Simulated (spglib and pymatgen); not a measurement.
## Y$_{2}$InNi$_{2}$: one structure

Y2InNi2: tetragonal, a = 7.3377 Å, b = 7.3377 Å, c = 3.6506 Å, α = 90.00°, β = 90.00°, γ = 90.00°.

Problem. Compute d for (1 -1 0) and (310) and their interplanar angle.

Solution. d(1 -1 0) = 5.189 Å, d(310) = 2.320 Å, angle between normals 63.4°; both lie in the zone [001].

Problem. Give the spacings of the planes (001) and (301) and the angle between them.

Solution. d(001) = 3.651 Å, d(301) = 2.032 Å, angle between normals 56.2°; both lie in the zone [010].

Problem. Give the spacings of the planes (101) and (-2 0 3) and the angle between them.

Solution. d(101) = 3.268 Å, d(-2 0 3) = 1.155 Å, angle between normals 44.8°; both lie in the zone [0 -1 0].

Structure: Materials Project mp-1079576, relaxed with DFT. Worked out with spglib and pymatgen to 0.01 Å.
